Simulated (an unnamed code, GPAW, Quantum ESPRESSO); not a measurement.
## One structure in several programs: CsGeI3 (P1, 5 atoms in the cell)

Self-consistent single point.

```yaml
crystal:
  lattice:
    - [4.35337, -4.22419, 0.00000]
    - [4.35337, 4.22419, 0.00000]
    - [-0.32427, 0.00000, 6.11949]
  atoms:
    - { symbol: Cs, position: [0.91097, 0.90926, 0.58999] }
    - { symbol: Ge, position: [0.37135, 0.37195, 0.13359] }
    - { symbol: I, position: [0.41248, 0.41361, 0.57870] }
    - { symbol: I, position: [0.91929, 0.40508, 0.09373] }
    - { symbol: I, position: [0.40991, 0.92409, 0.09200] }
```

Shared settings, as the unnamed code writes them: kpoints.mp_grid.grid = 1 1 1; scf.occupations.method = fixed. Potentials and cutoffs stand in the table.

| code | model | pressure (GPa) | largest force (eV/Å) | gap on the mesh (eV) | cutoff |
|---|---|---|---|---|---|
| unnamed code | PBEsol, default PAW files made with PBE | -0.38 | 2.236 | 4.187 | 420 eV |
| Quantum ESPRESSO | PBEsol, GBRV 1.5 ultrasoft (PBESOL) pseudopotentials | -0.39 | 2.248 | 4.184 | 50 Ry |
| GPAW | PBEsol, GPAW PAW datasets PBEsol (made by gpaw-setup) | -0.29 | 2.257 | – | 600 eV |

Size of the force on each atom (eV/Å): Sizes of forces hide their directions.

```json
[
 {"code": "unnamed code", "Cs1": "0.022", "Ge2": "2.236", "I3": "0.754", "I4": "0.794", "I5": "0.857"},
 {"code": "Quantum ESPRESSO", "Cs1": "0.021", "Ge2": "2.248", "I3": "0.760", "I4": "0.800", "I5": "0.864"},
 {"code": "GPAW", "Cs1": "0.023", "Ge2": "2.257", "I3": "0.770", "I4": "0.807", "I5": "0.874"}
]
```

A dash marks a value that a program does not give, or that is left out as unsure.

No gap is tabulated for GPAW: it is not read from that output, or partly filled or unconverged empty levels leave it unsure.

Gaps are read on the mesh. Another mesh or the band path gives a smaller gap, so these values are not converged in the mesh.

On the unnamed code's run: spin-orbit coupling is off.

The spread over the programs that give each value: pressure within 0.10 GPa; largest force within 0.021 eV/Å; gap on the mesh within 0.003 eV.

The unnamed code's pressure is given at a fixed set of plane waves, as the other plane-wave codes print theirs.

On the base mesh (2 2 2) the same programs gave: the unnamed code pressure 0.43 GPa, gap on the mesh 0.958 eV; Quantum ESPRESSO pressure 0.43 GPa, gap on the mesh 0.950 eV; GPAW pressure 0.50 GPa.

The values differ from the base mesh's, so the mesh still matters here: the table compares the programs at equal settings.

The starting cell comes from a database of computed structures (which also holds hypothetical and non-ambient phases and stackings), without a prior relaxation at this level. Its atoms were displaced at random from the sites of space group no. 8.

Keys are those of the unnamed code.
